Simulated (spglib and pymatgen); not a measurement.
Space group P2₁/m (No. 11); a = 11.269 Å, b = 6.143 Å, c = 11.384 Å, α = 90.00°, β = 95.54°, γ = 90.00°

```json
[
 {"atom": "Ba", "site": "2e", "symmetry": "m", "x": "0.0176", "y": "0.2500", "z": "0.3686"},
 {"atom": "Ba", "site": "2e", "symmetry": "m", "x": "0.3751", "y": "0.2500", "z": "0.4390"},
 {"atom": "Ba", "site": "2e", "symmetry": "m", "x": "0.1938", "y": "0.7500", "z": "0.1158"},
 {"atom": "Ba", "site": "2e", "symmetry": "m", "x": "0.2033", "y": "0.2500", "z": "0.7023"},
 {"atom": "Ba", "site": "2e", "symmetry": "m", "x": "0.5041", "y": "0.2500", "z": "0.1215"},
 {"atom": "Li", "site": "2e", "symmetry": "m", "x": "0.6705", "y": "0.2500", "z": "0.3746"},
 {"atom": "Mo", "site": "2e", "symmetry": "m", "x": "0.1750", "y": "0.7500", "z": "0.4145"},
 {"atom": "Mo", "site": "2e", "symmetry": "m", "x": "0.4726", "y": "0.7500", "z": "0.2743"},
 {"atom": "N", "site": "4f", "symmetry": "1", "x": "0.4413", "y": "0.0045", "z": "0.6742"},
 {"atom": "N", "site": "2e", "symmetry": "m", "x": "0.3199", "y": "0.7500", "z": "0.3372"},
 {"atom": "N", "site": "2e", "symmetry": "m", "x": "0.0489", "y": "0.7500", "z": "0.2956"},
 {"atom": "N", "site": "4f", "symmetry": "1", "x": "0.1686", "y": "0.5074", "z": "0.5110"},
 {"atom": "N", "site": "2e", "symmetry": "m", "x": "0.4382", "y": "0.7500", "z": "0.1099"},
 {"atom": "Cl", "site": "2e", "symmetry": "m", "x": "0.7946", "y": "0.2500", "z": "0.1670"},
 {"atom": "Cl", "site": "2e", "symmetry": "m", "x": "0.2112", "y": "0.2500", "z": "0.1422"}
]
```

Q: Describe the stacking of atomic layers parallel to (010) and the surface mesh of an ideal cut.

A: Surface mesh 11.269 Å × 11.384 Å, angle 95.5°, area 127.69 Å². The stacking repeats (up to a lateral shift) every 6.143 Å. Layers (atoms within 0.1 Å grouped), per mesh:

| layer | height (Å) | atoms | gap to next (Å) |
|---|---|---|---|
| 1 | 0.00 | Ba5 Cl2 Li Mo2 N3 | 1.54 |
| 2 | 1.54 | N4 | 1.54 |
| 3 | 3.07 | Ba5 Cl2 Li Mo2 N3 | 1.54 |
| 4 | 4.61 | N4 | 1.54 |

Coordinates from mp-1228175 of the Materials Project (computed, not measured). (spglib and pymatgen; tolerance 0.01 Å.)
